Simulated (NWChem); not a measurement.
System meant: C6H13, doublet; SMILES CC[CH]CCC

Here is an NWChem input.

```
start job
memory heap 200 mb stack 900 mb global 1100 mb
geometry units angstroms noautoz
  C      0.870071    -2.390082    -0.232942
  C     -0.550297    -1.893276     0.063651
  C     -0.606776    -0.471606     0.509528
  C     -0.827697     0.653800    -0.440206
  C     -0.311900     2.007994     0.044096
  C      1.202775     2.075964     0.169989
  H      1.344241    -1.788965    -1.024774
  H      1.508990    -2.320807     0.661187
  H      0.865274    -3.440722    -0.564554
  H     -1.166305    -2.020098    -0.845481
  H     -1.000093    -2.547455     0.830951
  H     -0.500498    -0.245209     1.577072
  H     -0.368049     0.411443    -1.418846
  H     -1.913754     0.744652    -0.661269
  H     -0.776838     2.237441     1.019495
  H     -0.660828     2.794477    -0.646110
  H      1.582190     1.314747     0.870019
  H      1.690662     1.897859    -0.802329
  H      1.535715     3.060388     0.533294
end
basis spherical
  * library def2-svp
end
dft
  odft
  mult 2
  xc b3lyp
  iterations 4
  mulliken
end
task dft energy
```

End of the output:

```
     --------------------------
     Expectation value of S2:
     --------------------------
      <S2> =      0.7537 (Exact =     0.7500)

 center of mass
 --------------
 x =  -0.04222526 y =  -0.00346421 z =   0.01230392

 moments of inertia (a.u.)
 ------------------
        1061.960283582134          -0.000000000000          -0.000000000000
          -0.000000000000         290.956771161692           0.000000000000
          -0.000000000000           0.000000000000        1226.371726517118

     Multipole analysis of the density
     ---------------------------------

     L   x y z        total         alpha         beta         nuclear
     -   - - -        -----         -----         ----         -------
     0   0 0 0      0.000000    -25.000000    -24.000000     49.000000

     1   1 0 0     -0.029892      0.544931     -0.574824     -0.000000
     1   0 1 0     -0.003582      0.484019     -0.487602     -0.000000
     1   0 0 1     -0.033731     -0.392208      0.358477     -0.000000

     2   2 0 0    -31.313289    -92.299917    -88.247542    149.234171
     2   1 1 0     -0.065360      0.096622      0.629481     -0.791463
     2   1 0 1      0.152804     -0.004898     -0.833042      0.990744
     2   0 2 0    -30.425697   -319.157240   -315.814514    604.546057
     2   0 1 1     -0.069933     -0.431659     -1.348181      1.709907
     2   0 0 2    -30.133664    -41.774573    -39.848689     51.489598

 ------------------------------------------------------------------------
 dft energy failed                                                                                  0
 ------------------------------------------------------------------------
 ------------------------------------------------------------------------
  current input line :
    34: task dft energy
 ------------------------------------------------------------------------
 ------------------------------------------------------------------------
 This type of error is most commonly associated with calculations not reaching convergence criteria
 ------------------------------------------------------------------------
 For more information see the NWChem manual at https://nwchemgit.github.io

0:dft energy failed:Received an Error in Communication
```

Question: Can this run be used? If not, why, and what is the fix?

Answer: The run did not converge; its last values are not results. Cause: the SCF was allowed too few iterations. This input runs:
```
start job
memory heap 200 mb stack 900 mb global 1100 mb
geometry units angstroms noautoz
  C      0.870071    -2.390082    -0.232942
  C     -0.550297    -1.893276     0.063651
  C     -0.606776    -0.471606     0.509528
  C     -0.827697     0.653800    -0.440206
  C     -0.311900     2.007994     0.044096
  C      1.202775     2.075964     0.169989
  H      1.344241    -1.788965    -1.024774
  H      1.508990    -2.320807     0.661187
  H      0.865274    -3.440722    -0.564554
  H     -1.166305    -2.020098    -0.845481
  H     -1.000093    -2.547455     0.830951
  H     -0.500498    -0.245209     1.577072
  H     -0.368049     0.411443    -1.418846
  H     -1.913754     0.744652    -0.661269
  H     -0.776838     2.237441     1.019495
  H     -0.660828     2.794477    -0.646110
  H      1.582190     1.314747     0.870019
  H      1.690662     1.897859    -0.802329
  H      1.535715     3.060388     0.533294
end
basis spherical
  C library def2-svp
  H library def2-svp
end
dft
  odft
  mult 2
  xc b3lyp
  iterations 150
  mulliken
end
task dft energy
```
It converges to -236.24708 Ha (B3LYP/def2-SVP, spin-unrestricted).
